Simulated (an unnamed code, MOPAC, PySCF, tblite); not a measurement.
Dissociation curve of SH, doublet.

Levels: GFN2-xTB, 300 K electronic temperature (tblite); FCI = full CI/aug-cc-pVDZ, frozen core (unnamed code); UHF/aug-cc-pVDZ (unnamed code); UMP2 = MP2 on UHF/aug-cc-pVDZ, frozen core (unnamed code); UCCSD = CCSD on UHF/aug-cc-pVDZ, frozen core (unnamed code); UCCSD(T) = unnamed code with CCSD(T) on UHF/aug-cc-pVDZ, frozen core; CASSCF(7,5)/aug-cc-pVDZ (unnamed code); MRCISD+Q = FIC MRCISD+Q on CASSCF(7,5)/aug-cc-pVDZ, frozen core run with the unnamed code; NEVPT2 = SC NEVPT2 on CASSCF(7,5)/aug-cc-pVDZ, frozen core (unnamed code); NEVPT4(SD) = unnamed code with FIC NEVPT4(SD) on CASSCF(7,5)/aug-cc-pVDZ, frozen core; UCCSDT = unnamed code with CCSDT on UHF/aug-cc-pVDZ, frozen core; UCCSDT(Q) = CCSDT(Q) on UHF/aug-cc-pVDZ, frozen core run with the unnamed code; UKS-B3LYP = unnamed code with unrestricted B3LYP/aug-cc-pVDZ; UKS-BLYP = unrestricted BLYP/aug-cc-pVDZ run with the unnamed code; UKS-PBE = unrestricted PBE/aug-cc-pVDZ (unnamed code); PM3, unrestricted, heats of formation (MOPAC); UKS-B3LYP/6-31G* = unrestricted B3LYP/6-31G*, spherical d (PySCF); UMP2/3-21G = unrestricted MP2 (frozen core)/3-21G in PySCF 2.14.0; UHF/STO-3G = PySCF with unrestricted Hartree-Fock/STO-3G; UKS-M06-2X/6-31G* = PySCF with unrestricted M06-2X/6-31G*, spherical d.

Minimum and curvature come from a quartic fit to the scan points round the minimum, the wavenumber from the most abundant isotopes. The energy at the longest distance isn't given for restricted levels, nor where a curve turns over.

| method | R at the minimum / Å | force constant / mdyn Å⁻¹ | E(4.59 Å) − E(min) / mEh | harmonic wavenumber / cm⁻¹ |
|---|---|---|---|---|
| GFN2-xTB | 1.330 | 3.49 | 159.4 | 2460 |
| FCI | 1.361 | 4.09 | 128.3 | 2670 |
| UHF | 1.343 | 4.61 | 94.1 | 2830 |
| UMP2 | 1.353 | 4.35 | 124.3 | 2750 |
| UCCSD | 1.359 | 4.17 | 126.6 | 2690 |
| UCCSD(T) | 1.361 | 4.11 | 128.0 | 2670 |
| CASSCF(7,5) | 1.367 | 3.87 | 113.0 | 2590 |
| MRCISD+Q | 1.361 | 4.10 | 127.7 | 2670 |
| NEVPT2 | 1.363 | 4.01 | 125.0 | 2640 |
| NEVPT4(SD) | 1.361 | 4.08 | 127.4 | 2660 |
| UCCSDT | 1.361 | 4.10 | 128.1 | 2670 |
| UCCSDT(Q) | 1.361 | 4.10 | 128.2 | 2670 |
| UKS-B3LYP | 1.362 | 4.04 | 137.2 | 2650 |
| UKS-BLYP | 1.373 | 3.76 | 136.6 | 2560 |
| UKS-PBE | 1.371 | 3.89 | 137.5 | 2600 |
| PM3 | 1.297 | 1.75 | 129.0 | 1740 |
| UKS-B3LYP/6-31G* | 1.355 | 4.11 | 134.8 | 2670 |
| UMP2/3-21G | 1.376 | 3.49 | 91.9 | 2460 |
| UHF/STO-3G | 1.337 | 6.01 | 113.5 | 3230 |
| UKS-M06-2X/6-31G* | 1.346 | 4.33 | 133.3 | 2740 |

The unrestricted determinant behind UHF, UMP2, UCCSD, UCCSD(T), UCCSDT, UCCSDT(Q) is spin-contaminated at 1.82 to 4.59 Å (<S²> up to 1.8, against 0.75 for a pure doublet). The unrestricted determinant behind UKS-B3LYP, UKS-B3LYP/6-31G*, UKS-M06-2X/6-31G* is spin-contaminated at 2.20 to 4.59 Å (<S²> up to 1.8, against 0.75 for a pure doublet). The unrestricted determinant behind UKS-BLYP is spin-contaminated at 2.40 to 4.59 Å (<S²> up to 1.7, against 0.75 for a pure doublet). The unrestricted determinant behind UKS-PBE is spin-contaminated at 2.40 to 4.59 Å (<S²> up to 1.8, against 0.75 for a pure doublet). The unrestricted determinant behind UMP2/3-21G is spin-contaminated at 1.73 to 4.59 Å (<S²> up to 1.8, against 0.75 for a pure doublet). The unrestricted determinant behind UHF/STO-3G is spin-contaminated at 1.73 to 4.59 Å (<S²> up to 1.7, against 0.75 for a pure doublet).
